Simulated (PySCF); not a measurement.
Gas-phase reaction: SiBr₂ + Si + 6 H ⇌ 2 SiH₃Br

Method: PySCF energies (xtb for GFN2) plus ideal-gas RRHO corrections (1 bar). 'Table' is the NASA 1993 thermochemical table (part measured, part estimated). † marks an energy on the PBE0/def2-TZVP geometry and frequencies; other levels use their own. 6-31G* has spherical d functions here. Open shells (unrestricted): Si (multiplicity 3, electronic degeneracy 9), H (multiplicity 2); the rest are closed-shell singlets. GFN2 has no spin-polarisation term. Spin-orbit splitting is ignored; it lowers the true energy and changes the entropy of Si. B3LYP is the form with VWN-RPA correlation. Br: all electrons, no relativistic terms. The harmonic model lacks anharmonicity and excited electronic states, which grow with temperature; levels with a mode under 35 cm⁻¹ are left out. The table's entry may be an old estimate for SiBr₂, SiH₃Br (not checked at source).

ΔH° and ΔS° at 298 K: table -1862 kJ, -637 J/K; B3LYP/def2-TZVP† -1857 kJ, -637 J/K; BLYP/def2-TZVP† -1805 kJ, -637 J/K; GFN2-xTB -2307 kJ, -635 J/K; HF/6-31G* -1471 kJ, -639 J/K; HF/def2-TZVP† -1507 kJ, -637 J/K.

Question: With the heat capacities included, give log10 K at 500, 800, 1000, 1400, 2500 K for each.

Answer: 
| T (K) | table | B3LYP/def2-TZVP† | BLYP/def2-TZVP† | GFN2-xTB | HF/6-31G* | HF/def2-TZVP† |
|---|---|---|---|---|---|---|
| 500 | 160.8 | 160.2 | 154.8 | 207.3 | 119.8 | 123.6 |
| 800 | 86.9 | 86.6 | 83.2 | 116.2 | 61.2 | 63.7 |
| 1000 | 62.2 | 61.9 | 59.2 | 85.6 | 41.5 | 43.6 |
| 1400 | 33.8 | 33.6 | 31.7 | 50.7 | 18.9 | 20.5 |
| 2500 | 2.5 | 2.4 | 1.3 | 12.1 | -6.1 | -4.9 |
Ten kJ in ΔG° is worth 1.04 decades in K at 500 K and 0.21 at 2500 K. Holding ΔH° and ΔS° at their 298 K values would give 5.7 (table), 5.5 (B3LYP/def2-TZVP†), 4.4 (BLYP/def2-TZVP†) at 2500 K.
